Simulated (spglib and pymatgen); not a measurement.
This cell was written in a non-standard basis with a shifted origin.

```yaml
crystal:
  lattice:
    - [7.88329, 0.00000, 0.00000]
    - [7.88329, 0.00000, -8.20711]
    - [-11.82493, 6.82713, 0.00000]
  atoms:
    - { symbol: Mg, position: [0.26793, 0.42279, 0.53396] }
    - { symbol: Mg, position: [0.86758, 0.76493, 0.19244] }
    - { symbol: Mg, position: [0.42653, 0.63936, 0.24246] }
    - { symbol: Mg, position: [0.51827, 0.92279, 0.90913] }
    - { symbol: Mg, position: [0.08427, 0.26493, 0.90913] }
    - { symbol: Mg, position: [0.39344, 0.42279, 0.28430] }
    - { symbol: Mg, position: [0.53907, 0.52682, 0.90913] }
    - { symbol: Mg, position: [0.92653, 0.13936, 0.24246] }
    - { symbol: Mg, position: [0.51827, 0.92279, 0.28430] }
    - { symbol: Mg, position: [0.01765, 0.76493, 0.90913] }
    - { symbol: Mg, position: [0.03907, 0.02682, 0.90913] }
    - { symbol: Mg, position: [0.01765, 0.76493, 0.62582] }
    - { symbol: Mg, position: [0.92653, 0.13936, 0.57580] }
    - { symbol: Mg, position: [0.42653, 0.63936, 0.57580] }
    - { symbol: Mg, position: [0.23434, 0.26493, 0.62582] }
    - { symbol: Mg, position: [0.08427, 0.26493, 0.19244] }
    - { symbol: Mg, position: [0.26793, 0.42279, 0.90913] }
    - { symbol: Mg, position: [0.39276, 0.92279, 0.53396] }
    - { symbol: Rh, position: [0.81647, 0.59456, 0.58170] }
    - { symbol: Rh, position: [0.62619, 0.09456, 0.23656] }
    - { symbol: Rh, position: [0.79876, 0.59456, 0.90913] }
    - { symbol: Rh, position: [0.79876, 0.59456, 0.23656] }
    - { symbol: Rh, position: [0.64390, 0.09456, 0.90913] }
    - { symbol: Rh, position: [0.64390, 0.09456, 0.58170] }
```

### Question
Find the space group, the conventional cell and the occupied Wyckoff positions.

### Answer
Hexagonal, point group 6mm, Pearson symbol hP24; the primitive cell holds 24 atoms. Sites, in one of the equivalent choices of origin:

Space group P6₃cm (No. 185); a = b = 7.8833 Å, c = 8.2071 Å, α = β = 90.00°, γ = 120.00°

```json
[
 {"atom": "Mg", "site": "2a", "symmetry": "3.m", "x": "0.0000", "y": "0.0000", "z": "0.3154"},
 {"atom": "Mg", "site": "4b", "symmetry": "3..", "x": "0.3333", "y": "0.6667", "z": "0.2029"},
 {"atom": "Mg", "site": "6c", "symmetry": "..m", "x": "0.2833", "y": "0.2833", "z": "0.5773"},
 {"atom": "Mg", "site": "6c", "symmetry": "..m", "x": "0.6248", "y": "0.6248", "z": "0.4194"},
 {"atom": "Rh", "site": "6c", "symmetry": "..m", "x": "0.3274", "y": "0.3274", "z": "0.2477"}
]
```

The structure is the DFT-relaxed one (GGA, GGA+U or r2SCAN) of Materials Project entry mp-542429. Worked out with spglib and pymatgen to 0.01 Å.
